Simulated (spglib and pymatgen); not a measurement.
# LuGaNi in Pnma

Space group Pnma (No. 62); a = 6.6412 Å, b = 4.2009 Å, c = 7.1818 Å, α = β = γ = 90.00°

| atom | site | symmetry | x | y | z |
|---|---|---|---|---|---|
| Lu | 4c | .m. | 0.0159 | 0.2500 | 0.8033 |
| Ga | 4c | .m. | 0.1779 | 0.2500 | 0.4225 |
| Ni | 4c | .m. | 0.2883 | 0.2500 | 0.0959 |

Problem. Decompose the zone-centre vibrations into irreducible representations and say which are IR or Raman active.

Solution. Point group mmm, 12 atoms in the primitive cell, 36 modes. Γ = 6Ag + 3B1g + 6B2g + 3B3g + 3Au + 6B1u + 3B2u + 6B3u. Acoustic: B1u + B2u + B3u. IR active: 5B1u + 2B2u + 5B3u. Raman active: 6Ag + 3B1g + 6B2g + 3B3g. Silent: 3Au. (Labels as in phonopy's character tables, standard setting.)

Structure: Materials Project mp-1102758, relaxed with DFT. (spglib and pymatgen; tolerance 0.01 Å.)
